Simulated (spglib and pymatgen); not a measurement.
Na$_{3}$CoO$_{2}$ structure problem

The cell below is in an arbitrary setting: basis, origin, orientation and order of atoms are not standard.

```cif
data_Co4Na12O8
_chemical_formula_sum 'Co4 Na12 O8'
_space_group_name_H-M_alt 'P 1'
_space_group_IT_number 1
_cell_length_a 13.36035
_cell_length_b 10.54247
_cell_length_c 4.67912
_cell_angle_alpha 63.651
_cell_angle_beta 90.000
_cell_angle_gamma 50.680
loop_
_space_group_symop_operation_xyz
  'x, y, z'
loop_
_atom_site_label
_atom_site_type_symbol
_atom_site_fract_x
_atom_site_fract_y
_atom_site_fract_z
_atom_site_occupancy
Co1 Co 0.01203 0.68949 0.96119 1
Co2 Co 0.36583 0.98189 0.66879 1
Co3 Co 0.51203 0.33569 0.81499 1
Co4 Co 0.86583 0.33569 0.81499 1
Na1 Na 0.84733 0.70349 0.44719 1
Na2 Na 0.83028 0.05299 0.09769 1
Na3 Na 0.04758 0.33569 0.31499 1
Na4 Na 0.16273 0.70349 0.44719 1
Na5 Na 0.21513 0.96789 0.18279 1
Na6 Na 0.53053 0.96789 0.18279 1
Na7 Na 0.71513 0.65109 0.99959 1
Na8 Na 0.54758 0.61839 0.53229 1
Na9 Na 0.33028 0.33569 0.31499 1
Na10 Na 0.66273 0.02029 0.63039 1
Na11 Na 0.03053 0.02029 0.63039 1
Na12 Na 0.34733 0.65109 0.99959 1
O1 O 0.38413 0.60029 0.55039 1
O2 O 0.64873 0.07109 0.07959 1
O3 O 0.72913 0.60029 0.55039 1
O4 O 0.49373 0.99069 0.65999 1
O5 O 0.88413 0.68069 0.96999 1
O6 O 0.22913 0.99069 0.65999 1
O7 O 0.14873 0.68069 0.96999 1
O8 O 0.99373 0.07109 0.07959 1
```

Question: What is the symmetry of this crystal? Give space group, standard cell and sites.

Answer: Tetragonal, point group 4/mmm, Pearson symbol tP24; the primitive cell holds 24 atoms. Sites, in one of the equivalent choices of origin:

Space group P4₂/mnm (No. 136); a = 9.4472 Å, b = 9.4472 Å, c = 4.6791 Å, α = 90.00°, β = 90.00°, γ = 90.00°

```tsv
atom	site	symmetry	x	y	z
Na	4f	m.2m	0.3586	0.3586	0.0000
Na	8i	m..	0.0262	0.3416	0.0000
Co	4g	m.2m	0.1769	0.1769	0.5000
O	8i	m..	0.1952	0.5402	0.0000
```

Structure: Materials Project mp-28824, relaxed with DFT. (spglib and pymatgen; tolerance 0.01 Å.)
